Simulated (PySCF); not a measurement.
Gas-phase reaction: 2 TiCl4.H2O = TiCl2(OH)2 + TiCl4 + 2 H + Cl2

Energies from PySCF, thermal terms from the rigid-rotor harmonic-oscillator model, ideal gas at 1 bar. † marks an energy on the PBE0/def2-TZVP geometry and frequencies; other levels use their own. MP2 and CCSD(T) freeze the core. Open shells (unrestricted): H (multiplicity 2); the rest are closed-shell singlets. B3LYP is the form with VWN-RPA correlation. Adducts (TiCl4.H2O) have no counterpoise correction, and HF, PBE, BLYP, B3LYP and PBE0 lack dispersion. TiCl4.H2O, TiCl2(OH)2: computed as isolated molecules; such fragments, hydroxides, amides, oligomers or adducts are transient or little studied in the gas. MP2 isn't extrapolated to the basis-set limit. CCSD(T) isn't extrapolated to the basis-set limit. Warning, large T1 diagnostic: TiCl4, TiCl2(OH)2, TiCl4.H2O (CCSD(T)/def2-SVP†).

```csv
level,"ΔH°(298 K), kJ"
B3LYP/def2-TZVP†,656
BLYP/def2-TZVP†,?
CCSD(T)/def2-SVP†,712
M06-2X/def2-TZVP†,?
MP2/def2-TZVPP†,706
PBE/def2-SVP,?
PBE0/def2-SVP†,705
PBE0/def2-TZVP,?
r2SCAN/def2-TZVP†,695
ωB97M-V/def2-TZVP†,692
ωB97X-V/def2-TZVP†,677
```

Task: Some entries are withheld; supply them.

Result: 
- BLYP/def2-TZVP†, ΔH°(298 K), kJ: 628
- M06-2X/def2-TZVP†, ΔH°(298 K), kJ: 702
- PBE/def2-SVP, ΔH°(298 K), kJ: 687
- PBE0/def2-TZVP, ΔH°(298 K), kJ: 665
